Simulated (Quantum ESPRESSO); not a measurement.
# Quantum ESPRESSO run on ZrB2 (P6/mmm, 3 atoms in the cell): self-consistent single point

Method of the run: PBE, PSlibrary ultrasoft (PBE) pseudopotentials (plane waves; Quantum ESPRESSO 7.5).

Input:

```fortran
&control
 calculation = 'scf',
 prefix = 'ZrB2',
 outdir = './tmp/',
 pseudo_dir = './',
 tprnfor = .true.,
 tstress = .true.,
/
&system
 ibrav = 0,
 nat = 3,
 ntyp = 2,
 ecutwfc = 55,
 ecutrho = 385,
 occupations = 'smearing',
 smearing = 'fermi-dirac',
 degauss = 0.0073499,
/
&electrons
 conv_thr = 1.0d-10,
 mixing_beta = 0.3,
/
ATOMIC_SPECIES
Zr    91.2240  Zr.pbe-spn-rrkjus_psl.1.0.0.UPF
B     10.8100  B.pbe-n-rrkjus_psl.1.0.0.UPF
ATOMIC_POSITIONS crystal
Zr    0.0000000000    0.0000000000    0.0000000000
B     0.3333333333    0.6666666667    0.5000000000
B     0.6666666667    0.3333333333    0.5000000000
K_POINTS automatic
7 7 6  0 0 0
CELL_PARAMETERS angstrom
   1.5929249906    -2.7590270163     0.0000000000
   1.5929249906     2.7590270163     0.0000000000
   0.0000000000     0.0000000000     3.5476500000
```

Output (repeated stretches shortened):

```
     file Zr.pbe-spn-rrkjus_psl.1.0.0.UPF: wavefunction(s)  4S renormalized
     file B.pbe-n-rrkjus_psl.1.0.0.UPF: wavefunction(s)  2S renormalized
     Message from routine setup:
     using ibrav=0 with symmetry is DISCOURAGED, use correct ibrav instead
     G-vector sticks info
     --------------------
     sticks:   dense  smooth     PW     G-vecs:    dense   smooth      PW
     Sum         955     559    163                26723    11653    1967

     bravais-lattice index     =            0
     lattice parameter (alat)  =       6.0204  a.u.
     unit-cell volume          =     210.4353 (a.u.)^3
     number of atoms/cell      =            3
     number of atomic types    =            2
     number of electrons       =        18.00
     number of Kohn-Sham states=           13
     kinetic-energy cutoff     =      55.0000  Ry
     charge density cutoff     =     385.0000  Ry
     scf convergence threshold =      1.0E-10
     mixing beta               =       0.3000
     number of iterations used =            8  plain     mixing
     Exchange-correlation= PBE
                           (   1   4   3   4   0   0   0)

     crystal axes: (cart. coord. in units of alat)
               a(1) = (   0.500000  -0.866025   0.000000 )
               a(2) = (   0.500000   0.866025   0.000000 )
               a(3) = (   0.000000   0.000000   1.113565 )

     reciprocal axes: (cart. coord. in units 2 pi/alat)
               b(1) = (  1.000000 -0.577350  0.000000 )
               b(2) = (  1.000000  0.577350 -0.000000 )
               b(3) = ( -0.000000  0.000000  0.898017 )

     ./Zr.pbe-spn-rrkjus_psl.1.0.0.UPF
     Pseudo is Ultrasoft + core correction, Zval = 12.0
     Using radial grid of 1225 points,  6 beta functions with:
     Q(r) pseudized with 0 coefficients

     ./B.pbe-n-rrkjus_psl.1.0.0.UPF
     Pseudo is Ultrasoft + core correction, Zval =  3.0
     Using radial grid of 1059 points,  4 beta functions with:
     Q(r) pseudized with 0 coefficients

     atomic species   valence    mass     pseudopotential
     Zr               12.00    91.22400     Zr( 1.00)
     B                 3.00    10.81000     B ( 1.00)

     24 Sym. Ops., with inversion, found

   Cartesian axes

     site n.     atom                  positions (alat units)
         1        Zr     tau(   1) = (   0.0000000   0.0000000   0.0000000  )
         2        B      tau(   2) = (   0.5000000   0.2886751   0.5567823  )
         3        B      tau(   3) = (   0.5000000  -0.2886751   0.5567823  )

     number of k points=    32  Fermi-Dirac smearing, width (Ry)=  0.0073
                       cart. coord. in units 2pi/alat
        k(    1) = (   0.0000000   0.0000000   0.0000000), wk =   0.0068027
        k(    2) = (   0.0000000   0.0000000   0.1496695), wk =   0.0136054
        k(    3) = (   0.0000000   0.0000000   0.2993390), wk =   0.0136054
   [... 29 lines left out ...]

     Dense  grid:    26723 G-vectors     FFT dimensions: (  40,  40,  45)

     Smooth grid:    11653 G-vectors     FFT dimensions: (  30,  30,  32)

     Initial potential from superposition of free atoms

     starting charge      17.9973, renormalised to      18.0000

     Self-consistent Calculation

     iteration #  1     ecut=    55.00 Ry     beta= 0.30
     Davidson diagonalization with overlap
     ethr =  1.00E-02,  avg # of iterations =  2.0

     total energy              =    -112.22534589 Ry
     estimated scf accuracy    <       0.25189082 Ry

     iteration #  2     ecut=    55.00 Ry     beta= 0.30
     Davidson diagonalization with overlap
     ethr =  1.40E-03,  avg # of iterations =  1.9

     total energy              =    -112.24747465 Ry
     estimated scf accuracy    <       0.02102576 Ry

     iteration #  3     ecut=    55.00 Ry     beta= 0.30
     Davidson diagonalization with overlap
     ethr =  1.17E-04,  avg # of iterations =  3.4

     total energy              =    -112.25331146 Ry
     estimated scf accuracy    <       0.00381702 Ry

   [... 6 blocks of this kind left out ...]

     iteration # 10     ecut=    55.00 Ry     beta= 0.30
     Davidson diagonalization with overlap
     ethr =  4.87E-11,  avg # of iterations =  2.1

     total energy              =    -112.25448192 Ry
     estimated scf accuracy    <          3.7E-10 Ry

     iteration # 11     ecut=    55.00 Ry     beta= 0.30
     Davidson diagonalization with overlap
     ethr =  2.05E-12,  avg # of iterations =  2.1

     End of self-consistent calculation

          k = 0.0000 0.0000 0.0000 (  1473 PWs)   bands (ev):

   -33.0435 -11.2263 -10.6937 -10.6937   2.9595  13.0262  13.0262  13.0906
    13.2897  18.9748  18.9748  19.7579  19.7579

          k = 0.0000 0.0000 0.1497 (  1450 PWs)   bands (ev):

   -33.0389 -11.3150 -10.6876 -10.6876   3.3479  11.3774  13.2836  13.2836
    14.8884  17.6254  17.6254  18.9892  18.9892

   [... 30 blocks of this kind left out ...]

     the Fermi energy is    15.4636 ev

!    total energy              =    -112.25448193 Ry
     estimated scf accuracy    <          1.4E-11 Ry
     smearing contrib. (-TS)   =      -0.00091517 Ry
     internal energy E=F+TS    =    -112.25356676 Ry

     The total energy is F=E-TS. E is the sum of the following terms:
     one-electron contribution =      -4.59197752 Ry
     hartree contribution      =      12.51014131 Ry
     xc contribution           =     -24.03367714 Ry
     ewald contribution        =     -96.13805342 Ry

     convergence has been achieved in  11 iterations

     Forces acting on atoms (cartesian axes, Ry/au):

     atom    1 type  1   force =     0.00000000    0.00000000   -0.00000000
   [... zero for the other atoms too ...]

     Total force =     0.000000     Total SCF correction =     0.000000

          total   stress  (Ry/bohr**3)                   (kbar)     P=      -23.15
  -0.00017849  -0.00000000   0.00000000          -26.26       -0.00        0.00
  -0.00000000  -0.00017849   0.00000000           -0.00      -26.26        0.00
   0.00000000   0.00000000  -0.00011514            0.00        0.00      -16.94

   JOB DONE.
```

The run converged in 11 iterations.

The starting cell has typed, rounded lattice constants, without a prior relaxation at this level. Its lattice was rescaled by up to half a per cent.
